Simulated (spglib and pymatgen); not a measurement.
BaAs₂Pd structure problem

The cell below is in an arbitrary setting: basis, origin, orientation and order of atoms are not standard.

```yaml
crystal:
  lattice:
    - [2.37245, -8.67904, -4.61847]
    - [2.37245, 8.67904, 4.61847]
    - [0.00000, 0.00000, 4.61847]
  atoms:
    - { symbol: As, position: [0.36425, 0.65238, 0.51883] }
    - { symbol: As, position: [0.07609, 0.94054, 0.94251] }
    - { symbol: As, position: [0.15335, 0.86328, 0.59703] }
    - { symbol: As, position: [0.86519, 0.15144, 0.02071] }
    - { symbol: Ba, position: [0.72023, 0.29640, 0.23079] }
    - { symbol: Ba, position: [0.50921, 0.50742, 0.30875] }
    - { symbol: Pd, position: [0.30281, 0.71382, 0.89595] }
    - { symbol: Pd, position: [0.92663, 0.09000, 0.64359] }
```

Problem. Determine the space group and list the independent atoms.

Solution. Orthorhombic, point group mmm, Pearson symbol oS16; the primitive cell holds 8 atoms. Sites, in one of the equivalent choices of origin:

Space group Cmcm (No. 63); a = 4.7449 Å, b = 17.3581 Å, c = 4.6185 Å, α = β = γ = 90.00°

```tsv
atom	site	symmetry	x	y	z
Ba	4c	m2m	0.0000	0.3945	0.2500
As	4c	m2m	0.0000	0.0386	0.2500
As	4c	m2m	0.0000	0.2495	0.7500
Pd	4c	m2m	0.0000	0.1881	0.2500
```

Coordinates from mp-9767 of the Materials Project (computed, not measured). Worked out with spglib and pymatgen to 0.01 Å.
